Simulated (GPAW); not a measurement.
# Converging the k-point mesh: GaN (P3m1, 4 atoms in the cell)

```
GaN
1.0
    1.59021    -2.75433     0.00000
    1.59021     2.75433     0.00000
    0.00000     0.00000     5.17443
Ga N
2 2
Direct
  0.66667   0.33333   0.50966
  0.33333   0.66667   0.00000
  0.66667   0.33333   0.87700
  0.33333   0.66667   0.37700
```

Computed with PBEsol, GPAW PAW datasets PBEsol (made by gpaw-setup) (plane waves; GPAW).

Base settings: mode = pw; ecut = 950 eV; xc = PBEsol; kpts = 5 5 2; mesh shift (steps) = 0 0 0; occupations.name = fermi-dirac; occupations.width = 0.02 eV; nbands = -4; convergence.density = 1e-05 e/electron; convergence.bands = -2.

The second cell is the first with its lattice scaled by 0.98.

Only quantities that move along the ladder and can be compared are tabulated.

The count of work is k-points × plane waves × bands × iterations; it is no time. Core times come from one kind of shared machine, to one figure; runs under 30 s give none.

The starting cell has typed, rounded lattice constants, without a prior relaxation at this level. Its lattice was rescaled by up to half a per cent. One atom was moved a little off its site on purpose. In the base run, forces exceed 1 eV/Å.

```tsv
kpts	free energy less the last step's (meV/atom)	energy of the compressed cell less the first (meV/atom)	largest difference of a force vector from the last step's (eV/Å)	count of work / last	core time / last (rough)
2 2 1	321.76	70.67	0.054	0.0064	–
3 3 2	78.87	74.37	0.022	0.019	–
4 4 2	17.42	73.06	0.008	0.026	–
4 4 3	17.69	73.29	0.005	0.023	–
5 5 2	4.42	72.97	0.006	0.030	–
5 5 3	5.06	73.13	0.002	0.031	–
6 6 3	2.00	73.17	0.002	0.051	0.1
6 6 4	1.21	73.20	0.000	0.061	–
7 7 4	0.39	73.23	0.001	0.090	0.2
8 8 4	0.15	73.25	0.000	0.093	0.1
8 8 5	0.13	73.26	0.001	0.11	0.2
9 9 5	0.06	73.27	0.000	0.16	0.2
11 11 6	0.01	73.28	0.000	0.26	0.3
14 14 8	0.00	73.28	0.000	0.47	0.4
15 15 8	0.00	73.28	0.000	0.53	0.7
19 19 10	0.00	73.28	0.000	1.0	1
```

Coarsest kpts that holds the energy of the compressed cell less the first within 0.2 meV/atom of the last step, with all finer ones: 5 5 3, at 0.031 of the last step's count of work; the step before is off by 0.31 meV/atom.

Coarsest kpts that holds the free energy within 0.5 meV/atom of the last step, with all finer ones: 7 7 4, at 0.090 of the last step's count of work and about 0.2 of the last step's time; the step before is off by 1.2 meV/atom.

Coarsest kpts that holds the forces within 0.01 eV/Å of the last step, with all finer ones: 4 4 2, at 0.026 of the last step's count of work; the step before is off by 0.022 eV/Å.

The energy difference between the two cells stays within 1 meV/atom of the last step's from 4 4 2 on, the total only from 7 7 4 on: much of the error is common to both cells and cancels.

Two neighbours can agree and both be off: 4 4 2 and 4 4 3 differ by 0.27 meV/atom in the free energy, yet lie about 18 meV/atom from the last step.
